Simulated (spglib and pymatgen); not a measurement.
## Sr(Mo₃S₄)₂ in P-1

```cif
data_Mo6S8Sr
_chemical_formula_sum 'Sr1 Mo6 S8'
_space_group_name_H-M_alt 'P-1'
_space_group_IT_number 2
_space_group_name_Hall '-P 1'
_cell_length_a 6.54652
_cell_length_b 6.64188
_cell_length_c 6.68868
_cell_angle_alpha 89.576
_cell_angle_beta 89.692
_cell_angle_gamma 88.396
loop_
_space_group_symop_operation_xyz
  'x, y, z'
  '-x, -y, -z'
loop_
_atom_site_label
_atom_site_type_symbol
_atom_site_symmetry_multiplicity
_atom_site_Wyckoff_symbol
_atom_site_fract_x
_atom_site_fract_y
_atom_site_fract_z
_atom_site_occupancy
Sr1 Sr 1 a 0.00000 0.00000 0.00000 1
Mo1 Mo 2 i 0.41864 0.23198 0.56156 1
Mo2 Mo 2 i 0.23925 0.56124 0.42097 1
Mo3 Mo 2 i 0.56419 0.41709 0.23166 1
S1 S 2 i 0.12657 0.38483 0.73952 1
S2 S 2 i 0.73833 0.12330 0.37947 1
S3 S 2 i 0.25396 0.24048 0.24698 1
S4 S 2 i 0.38409 0.73491 0.12665 1
```

Problem. Do the factor-group analysis of the Γ-point phonons.

Solution. Point group -1, 15 atoms in the primitive cell, 45 modes. Γ = 21Ag + 24Au. Acoustic: 3Au. IR active: 21Au. Raman active: 21Ag. Silent: none. (Labels as in phonopy's character tables, standard setting.)

Coordinates from mp-8736 of the Materials Project (computed, not measured). (spglib and pymatgen; tolerance 0.01 Å.)
